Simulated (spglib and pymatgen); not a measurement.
**Rb3ScCl6 structure problem**

Given:

```xyz
10
Lattice="0.0000 5.5393 5.5393 5.5393 0.0000 5.5393 5.5393 5.5393 0.0000" Properties=species:S:1:pos:R:3 pbc="T T T"
Rb     8.3089     8.3089     8.3089
Rb     2.7696     2.7696     2.7696
Rb     5.5393     5.5393     5.5393
Sc     0.0000     0.0000     0.0000
Cl     2.4830     5.5393     5.5393
Cl     8.5955     5.5393     5.5393
Cl     5.5393     2.4830     5.5393
Cl     5.5393     8.5955     5.5393
Cl     5.5393     5.5393     2.4830
Cl     5.5393     5.5393     8.5955
```

What is the symmetry of this crystal? Give space group, standard cell and sites.

Cubic, point group m-3m, Pearson symbol cF40; the primitive cell holds 10 atoms. Sites, in one of the equivalent choices of origin:

Space group Fm-3m (No. 225); a = 11.079 Å, b = 11.079 Å, c = 11.079 Å, α = 90.00°, β = 90.00°, γ = 90.00°

```
atom  site  symmetry       x       y       z
----  ----  --------  ------  ------  ------
Rb      8c      -43m  0.2500  0.2500  0.2500
Rb      4b      m-3m  0.5000  0.5000  0.5000
Sc      4a      m-3m  0.0000  0.0000  0.0000
Cl     24e      4m.m  0.0000  0.0000  0.2241
```

The structure is the DFT-relaxed one (GGA, GGA+U or r2SCAN) of Materials Project entry mp-1110692. By spglib and pymatgen, symprec 0.01 Å.
